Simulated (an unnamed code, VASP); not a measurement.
# Cross-check of MgO between VASP and the unnamed code

Wanted: the spread between two codes on one cell, functional and k mesh. The cell is taken from a series of VASP runs on this material, whose earlier steps may have relaxed, scaled or displaced it; both programs get it as it stands.

Calculated with the unnamed code; plane waves, with VASP 6.6.1 beside it; zone-centre phonons at LDA and relaxation of cell and atoms at r2SCAN with rVV10.

## Step 1: The structure

It takes space group Fm-3m (No. 225, cubic). The conventional cell has a = 4.146 Å, b = 4.146 Å, c = 4.146 Å, α = 90.00°, β = 90.00°, γ = 90.00°. Mg has 6 O at 2.07 Å nearest. Nearest to O lie 6 Mg at 2.07 Å. Farther neighbours and most contacts between anions are not listed.

## Step 2: unnamed code: zone-centre phonons, LDA

The unnamed code runs on its default PAW (the set named soft_2) files.

Second derivatives magnify differences that forces hide, and they need a tight electronic threshold.

The input, input.yaml:

```yaml
crystal:
  lattice:
    - [0.0, 2.0730437084, 2.0730437084]
    - [2.0730437084, 0.0, 2.0730437084]
    - [2.0730437084, 2.0730437084, 0.0]
  atoms:
    - { symbol: Mg, position: [0.0, 0.0, 0.0] }
    - { symbol: O, position: [0.5, 0.5, 0.5] }
hamiltonian:
  xc: lda
  pseudopotentials: { kind: paw }
kpoints:
  mp_grid: { grid: [12, 12, 12] }
scf:
  occupations: { method: fixed }
phonons:
  method: dfpt
  qpoints: [[0, 0, 0]]
  dielectric: true
  rigid_motions: translations
```

The run is started by

```console
> dft run input.yaml --threads 4 --pin off --max-ram 9216MiB --backend cpu --events-out ev --progress --plain --runs-dir out
```

Numbers of over 12 decimals in the logs are rounded to 6 here.

The program printed:

```text
Engine: dft, aarch64-unknown-linux-gnu
Pseudopotentials: kind: paw
Pseudopotential: Mg, paw, valence charge 10, recommended cutoff 420 eV (normal), Mg.paw
Pseudopotential: O, paw, valence charge 6, recommended cutoff 420 eV (normal), O.paw
Functional definition: SPW92
  exchange = slater_x
  correlation = pw_c
Crystal: 2 atoms, lattice volume = 17.818 Å³
Basis set: ecut = 420 eV, 339 PW (Γ), exchange–correlation on 40×40×40 points (8 copies of the dense FFT grid, shifted against one another)
Bands: 12, of which v1, the nominal top of the filled ones, is band 8 counted from 1 (7 counted from 0)
Symmetry: 48 space group operations
k-points: 163 of 1728 (irreducible under 8 space group operations, time reversal used)
Non-local potential: Mg, projectors of the file, l = 0: 3, l = 1: 2, l = 2: 1
Non-local potential: O, projectors of the file, l = 0: 2, l = 1: 2, l = 2: 1
PAW form: soft (Blöchl's): semilocal exchange-correlation on the pseudo side does not see the compensation charge
PAW frozen core: Mg, regenerated for the run's functional, and the local potential with it (the file was generated under x = pbe(κ = 0.804, μ = 0.219515), c = pbe(β = 0.066725))
PAW frozen core: O, regenerated for the run's functional, and the local potential with it (the file was generated under x = pbe(κ = 0.804, μ = 0.219515), c = pbe(β = 0.066725))
PAW one-centre angular grid: Mg, 110 points (default); XC on 64 Gauss nodes
PAW one-centre angular grid: O, 110 points (default); XC on 64 Gauss nodes
Initial density: superposition of atomic densities (neutral atoms: chi_scale 0, normalization atom), corrected by the library's trained network
Initial wavefunctions: pseudopotential atomic-orbital guess
Functional: x = slater, c = lda
SCF iter   1: F=—  HF=-2460.082706 eV  |F-HF|=—  |Δ(HF+E_count)|=         —  Δρ=1.82e-2  dr2=4.63e-2  ethr=1.77e-3  ⟨swp⟩=4.7  Hψ=10332  notcnv=0  defer=271
preconditioner: auto → none  [insulator: Δε(μ)=4.979 eV  Ē_g=18.649 eV  n_scr=8 (ndim 8)  ℏωp=24.9 eV  f_vac=0.000  ε∞_Penn≈2.8]
SCF iter   2: F=—  HF=-2460.067609 eV  |F-HF|=—  |Δ(HF+E_count)|=   1.51e-2  Δρ=8.92e-3  dr2=7.25e-3  ethr=2.89e-4  ⟨swp⟩=2.5  Hψ=4077  notcnv=0  defer=324
SCF iter   3: F=—  HF=-2460.064929 eV  |F-HF|=—  |Δ(HF+E_count)|=   2.68e-3  Δρ=1.96e-3  dr2=3.78e-4  ethr=4.53e-5  ⟨swp⟩=2.0  Hψ=2883  notcnv=0  defer=324
SCF iter   4: F=—  HF=-2460.064715 eV  |F-HF|=—  |Δ(HF+E_count)|=   2.15e-4  Δρ=4.26e-4  dr2=1.42e-5  ethr=2.36e-6  ⟨swp⟩=2.1  Hψ=3313  notcnv=0  defer=293
SCF iter   5: F=—  HF=-2460.064706 eV  |F-HF|=—  |Δ(HF+E_count)|=   8.64e-6  Δρ=2.67e-5  dr2=7.70e-8  ethr=8.87e-8  ⟨swp⟩=2.0  Hψ=3084  notcnv=0
SCF iter   6: F=—  HF=-2460.064707 eV  |F-HF|=—  |Δ(HF+E_count)|=   1.24e-6  Δρ=2.35e-6  dr2=5.18e-10  ethr=4.81e-10  ⟨swp⟩=2.8  Hψ=3449  notcnv=0
SCF iter   7: F=-2460.064707 eV  HF=-2460.064707 eV  |F-HF|=1.36e-12  |Δ(HF+E_count)|=  2.59e-11  Δρ=7.56e-8  dr2=6.27e-13  ethr=1.00e-12  ⟨swp⟩=6.6  Hψ=9315  notcnv=0
SCF 1 converged in 7 iterations: F = -2460.064707 eV  dr2 = 6.27e-13
  greatest PAW one-centre occupation: 1.000 electrons in one spin orbital (limit 2), on the Mg atom at site 0 (counted from 0), in its partial waves of l = 1
NSCF: frozen V_eff on 1 k-points
DFPT response loops at Γ: preconditioner auto → none (the input reference at scf.mixing.eps_inf says where Resta's filter doesn't serve); β = 0.50; Broyden in place of MSR1
SCF converged after 7 iterations
Free energy (F): -2460.064707 eV
Harris-Foulkes:  -2460.064707 eV  (|F-HF|=1.36e-12)
Internal energy: -2460.064707 eV  (E = F + TS)
E sigma→0 (E₀):  -2460.064707 eV
Fermi energy:    8.363442 eV
--- Per-component energies (eV) ---
  E_band       = -285.624495
  E_kinetic    = 256.059849
  E_local      = -1571.298391  (includes V_loc(G=0)·N_el)
  E_nonlocal   = 145.639380
  E_hartree    = 541.268193
  E_xc         = -104.128035
  E_vxc        = -134.406338  (∫ρ·V_xc dr)
  E_paw        = -417.972020  (= ΣΔE_a)
  E_vpaw       = -64.158035  (= ΣTr[D̂ρ^β])
  E_aug_tail   = 0.002644  (compensation charges beyond the density's cutoff)
  E_ewald      = -1309.883729
  E_core_change = 0.247401  (= ΣΔE_core)
  E_smearing   = -0.000000  (= −TS)
  E_closure    = 0.000000  (closes the sum)
  Σ components = -2460.064707   (vs F -2460.064707, Δ=0.00e0)
--- Band table (eV; the first three rows and the last of 163) ---
  k-point 0: bands = [... 4 lower, -8.8907, 8.3634, 8.3634, 8.3634, 13.4951, 24.1689, 24.1689, 24.1689]
  k-point 1: bands = [... 4 lower, -8.8045, 7.8832, 8.3113, 8.3113, 13.9423, 23.2147, 24.3499, 24.3499]
  k-point 2: bands = [... 4 lower, -8.5601, 6.8032, 8.1721, 8.1721, 14.8919, 21.8588, 24.7854, 24.7854]
  k-point 162: bands = [... 4 lower, -7.0523, 5.2270, 5.2270, 6.4709, 20.1386, 20.1386, 20.8214, 24.2532]
--- Phonons (Γ-DFPT): 2 representative perturbations + reference, on 163 of 1728 k-points (Σ response iterations 6) ---
  k mesh reduced under 8 symmetry operations, with k and −k counted as one. Each operation leaves every solved perturbation unchanged. A smaller set is not considered because the run solves the response to a homogeneous field
  ASR residual: 5.796e-5 → 0.000e0 eV/Å²; symmetrization residual: 1.716e-6 eV/Å²
  ASR residual per site (eV/Å²): 1.33e-5 5.80e-5
  Γ frequencies (cm⁻¹): 0.00 0.00 0.00 417.48 417.48 417.48
  ε∞ (high-frequency dielectric tensor):
        3.172898    -0.000000     0.000000
       -0.000000     3.172898    -0.000000
        0.000000     0.000000     3.172898
  ε⁰ (static dielectric tensor: ions relaxed, cell fixed):
        9.500905     0.000000     0.000000
        0.000000     9.500905     0.000000
       -0.000000     0.000000     9.500905
  ε⁰ − ε∞ (ionic part):
        6.328007     0.000000    -0.000000
        0.000000     6.328007     0.000000
       -0.000000     0.000000     6.328007
  softest optical mode at Γ: 417.48 cm⁻¹; the repairs (sum rule, projections) moved no ω² at Γ by more than (1.08 cm⁻¹)²
  Born effective charges Z* (e; rows j = field, columns β = displacement):
    site 0:
         1.96295    0.00000   -0.00000
         0.00000    1.96295    0.00000
         0.00000   -0.00000    1.96295
    site 1:
        -1.96295   -0.00000    0.00000
        -0.00000   -1.96295    0.00000
         0.00000    0.00000   -1.96295
  Z* charge neutrality: 8.233e-6 e pre-enforcement
  k-mesh period / interband length: 35.2 Å / 1.38 Å = 25.44 at k = (0.0000, 0.0000, 0.0000), direct gap 5.132 eV — 14 or more, which is no proof of convergence
  optical modes at Γ without the LO–TO term, one row a degenerate level:
      ω (cm⁻¹)  modes    IR ((D/Å)²/amu)
        417.48      3            27.6416
  optical modes at Γ + LO–TO along q̂ = [1.0000, 0.0000, 0.0000]:
      ω (cm⁻¹)  modes    IR ((D/Å)²/amu)
        417.48      2            18.4277
        722.43      1             9.2139
  optical modes at Γ + LO–TO along q̂ = [0.0000, 1.0000, 0.0000]:
      ω (cm⁻¹)  modes    IR ((D/Å)²/amu)
        417.48      2            18.4277
        722.43      1             9.2139
  optical modes at Γ + LO–TO along q̂ = [0.0000, 0.0000, 1.0000]:
      ω (cm⁻¹)  modes    IR ((D/Å)²/amu)
        417.48      2            18.4277
        722.43      1             9.2139
--- Phonons (arbitrary-q DFPT): 1 explicit q-point ---
  q = [0, 0, 0] (of the zone-centre solve; hermiticity 5.55e-7, symmetrization 3.76e-14): 0.00 0.00 0.00 417.48 417.48 417.48
  sum rule: each row above includes the acoustic sum rule's correction from the zone centre's row sums; it moved no ω² by more than (0.99 cm⁻¹)²
```

Wall time 3.3 s (4 threads of Arm Neoverse V2, shared host); peak memory 0.29 GiB.

(Continued in part 2 of 3.)

[Lines on the potential files, build, host, timing and source positions are cut from VASP's logs without a mark.]

[Logs are printed without paths, hosts, clocks, repeated set-up lines and the standing remarks that a program may print on its own settings, such as how far it seeks lower states.]

[Hosts, paths, dates, database ids (printed as entryN), source tags and the programs' standing remarks are cut or masked in the printed files.]
